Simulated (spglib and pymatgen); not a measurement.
**PrSnRh in P-62m**

Space group P-62m (No. 189); a = b = 7.471 Å, c = 4.202 Å, α = β = 90.00°, γ = 120.00°

| atom | site | symmetry | x | y | z |
|---|---|---|---|---|---|
| Pr | 3f | m2m | 0.0000 | 0.4146 | 0.0000 |
| Sn | 3g | m2m | 0.2479 | 0.2479 | 0.5000 |
| Rh | 2d | -6.. | 0.3333 | 0.6667 | 0.5000 |
| Rh | 1a | -62m | 0.0000 | 0.0000 | 0.0000 |

Generate every atomic position in the conventional cell.

9 atoms, in fractional coordinates:

| atom | x | y | z |
|---|---|---|---|
| Pr | 0.0000 | 0.4146 | 0.0000 |
| Pr | 0.4146 | 0.0000 | 0.0000 |
| Pr | 0.5854 | 0.5854 | 0.0000 |
| Sn | 0.0000 | 0.7521 | 0.5000 |
| Sn | 0.2479 | 0.2479 | 0.5000 |
| Sn | 0.7521 | 0.0000 | 0.5000 |
| Rh | 0.3333 | 0.6667 | 0.5000 |
| Rh | 0.6667 | 0.3333 | 0.5000 |
| Rh | 0.0000 | 0.0000 | 0.0000 |

The structure is the DFT-relaxed one (GGA, GGA+U or r2SCAN) of Materials Project entry mp-12381. (spglib and pymatgen; tolerance 0.01 Å.)
